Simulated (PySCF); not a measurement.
Gas-phase reaction: WF6 + 4 NO = WO3 + 2 NF3 + N2O

Method: PySCF energies (xtb for GFN2) plus ideal-gas RRHO corrections (1 bar). † marks an energy on the PBE0/def2-TZVP geometry and frequencies; other levels use their own. MP2 freezes the core. Open shells (unrestricted): NO (multiplicity 2, electronic degeneracy 4); the rest are closed-shell singlets. GFN2 has no spin-polarisation term. Spin-orbit splitting is ignored; it lowers the true energy and changes the entropy of NO. W: scalar-relativistic def2 core potential, no spin-orbit coupling. MP2 isn't extrapolated to the basis-set limit; its ΔH°(298 K) is 845.6 kJ in def2-SVP and 766.5 kJ in def2-TZVPP. The harmonic model lacks anharmonicity and excited electronic states, which grow with temperature; levels with a mode under 35 cm⁻¹ are left out.

| level | ΔE electronic, kJ | ΔH°(298 K), kJ | ΔS°(298 K), J/K | ΔG°(2000 K), kJ |
|---|---|---|---|---|
| GFN2-xTB | 749 | 759 | -173 | 1122 |
| HF/def2-TZVP† | 1322 | 1333 | -169 | 1694 |
| MP2/def2-TZVPP† | 756 | 766 | -169 | 1128 |
| PBE/def2-SVP | 757 | 764 | -169 | 1118 |
| PBE/def2-TZVP† | 718 | 729 | -169 | 1090 |
| LDA/def2-TZVP† | 603 | 614 | -169 | 975 |
ΔH° is lowest at LDA/def2-TZVP† and highest at HF/def2-TZVP†. No reference value is set beside these.
